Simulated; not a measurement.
Bond stretch in OH, doublet.

Computed with: CASSCF(7,5)/aug-cc-pVDZ; FCI = full CI/aug-cc-pVDZ, frozen core.

Energies relative to the lowest point of each curve between 0.81 and 1.21 Å, where full CI is lowest, in kcal/mol:

| R / Å | CASSCF(7,5) |
|---|---|
| 0.81 | 23.4 |
| 0.84 | 14.6 |
| 0.98 | 0.0 |
| 1.01 | 0.5 |
| 1.04 | 1.8 |
| 1.10 | 5.9 |
| 1.15 | 10.6 |
| 1.31 | 28.2 |
| 1.42 | 40.1 |
| 1.89 | 72.9 |
| 2.40 | 82.0 |
| 3.31 | 83.8 |

### Question
Predict the corresponding FCI column.

### Answer
0.81: 24.1; 0.84: 15.1; 0.98: 0.0; 1.01: 0.5; 1.04: 1.7; 1.10: 5.9; 1.15: 10.7; 1.31: 29.4; 1.42: 42.6; 1.89: 82.9; 2.40: 96.7; 3.31: 99.8 (kcal/mol).
